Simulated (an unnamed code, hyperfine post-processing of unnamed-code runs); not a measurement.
# From spin density to shift: 31P in Na3VPCO7

A spin-polarised calculation (DFT, PBEsol+U, plane-wave PAW, default files (PAW set soft_2), collinear spin, scalar-relativistic; the unnamed code) with all V moments parallel (S = 1.5 each) puts a spin density ρ↑ − ρ↓ of 0.3733 e/Å³, counted along the moments, at one P nucleus (4 V through links of 128 to 137° (3) and 142° (1)). Take g = 2, spin-only moments and Θ = 0 K (a pure Curie law); γ/2π of 31P is 17.2515 MHz/T.

**Task.** Find the contact field, the hyperfine constant and the contact shift at 298 K and 360 K, supposing that the crystal is a paramagnet with these local moments at both.

1. A spin density ρ_s carries a moment density μB ρ_s, and the contact field is B_c = (2μ₀/3) μB ρ_s. For 1 e/Å³ that is 7.769 T, so B_c = 2.9 T.

2. With H = A S·I summed over the ions, A = γB_c/(2πS) = 17.2515 × 2.9 / 1.5 = 33.4 MHz.

3. In a field B0 the paramagnet reaches only a fraction of saturation, M/M_sat = g μB (S + 1) B0 / [3 k_B (T − Θ)]. At 298 K this is 3.7568e-03 per tesla, or 2.65 % at 7.05 T.

4. The shift is that fraction of B_c over B0, so B0 drops out: δ = 2.9 × 3.7568e-03 × 10⁶ = 10900 ppm at 298 K.

5. At 360 K it scales by (298 − Θ)/(360 − Θ) = 0.828, to 9020 ppm.

6. The sign says that the spin at the nucleus is parallel to the V moments, as where half-filled orbitals delocalise onto the site. Over this level and the 2 others of the session's ladder with the same moment and an open gap (any hybrids aside), the field runs from 2.70 to 3.58 T. Orbital and pseudocontact parts are not included.

Measured cost of this study's runs, whether or not they are used above (unnamed code, Na3VPCO7, 26 atoms), all on 4 threads of Arm Neoverse N1, shared host:

| run | level | k-mesh | cutoff | runs | wall time |
| --- | --- | --- | --- | --- | --- |
| relaxation of atoms and fields at the nuclei | PBEsol+U, spin-polarised | 4×3×2 | 420 eV | 1 | 2.4 min |
| SCF and fields at the nuclei | PBEsol+U, spin-polarised | 4×3×3 | 420 eV | 3 | 62 to 94 s each |
| SCF and fields at the nuclei | r2SCAN, spin-polarised | 4×3×3 | 500 eV | 1 | 2.1 min |
| SCF and fields at the nuclei (altered settings) | PBEsol+U, spin-polarised | 4×3×3 | 420 eV | 1 | 1.7 min |

[Hosts, paths, dates, database ids (printed as entryN), source tags and the programs' standing remarks are cut or masked in the printed files.]
